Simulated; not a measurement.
Job for the program: U-B3LYP/def2-TZVPP on H2I2Si (SMILES I[SiH2]I), a point of a bond scan (R = 1.178 Å). Elements past Kr take the def2 small-core potentials; no spin–orbit coupling.

Input for the program:
```yaml
crystal:
  periodic: [false, false, false]
  atoms:
    - {symbol: Si, position_ang: [-0.01220099, -1.17808406, 0.03943979]}
    - {symbol: I, position_ang: [2.02978943, 0.17319391, 0.01774177]}
    - {symbol: I, position_ang: [-2.02578381, 0.21357461, -0.03068998]}
    - {symbol: H, position_ang: [-0.03035362, -1.80507323, 1.03674211]}
    - {symbol: H, position_ang: [-0.00659228, -2.04373402, -1.15197011]}
basis:
  gaussian:
    orbitals: def2-TZVPP
hamiltonian:
  xc: {name: B3LYP}
magnetization: {spin_polarized: true, initial_magnetization: 0}
```

Program output:

```
WARN dft: RAYON_NUM_THREADS=4 ignored (pool sized by the plan → 4); use --threads N
Functional definition: B3LYP
integrals: 0.10 GiB planned
1231 factors; their error is unknown
mean field: 1.22 GiB planned
mean field evaluation 1: about -24118.0264 eV, gradient 1.1e1 eV
mean field evaluation 2: about -24118.1282 eV, gradient 1.0e1 eV
mean field evaluation 4: about -24118.6470 eV, gradient 4.2e-1 eV
mean field evaluation 8: about -24119.0905 eV, gradient 5.6e-1 eV
mean field evaluation 16: about -24119.0909 eV, gradient 1.4e-5 eV
mean field -24119.09088219 eV, -886.3602414134 hartree, gradient 1.4e-5 eV, S^2 0.000000; 0 other end points of the search recorded, 0 dependent functions left out
reference -24119.09111518 eV, -886.3602499756 hartree; 33, 33 occupied and 137, 137 virtual orbitals, 1231 factors
Total energy: -24119.09111518 eV, -886.3602499756 hartree
```

The calculation finished and met its thresholds.

Cost: very roughly 8 core-seconds.
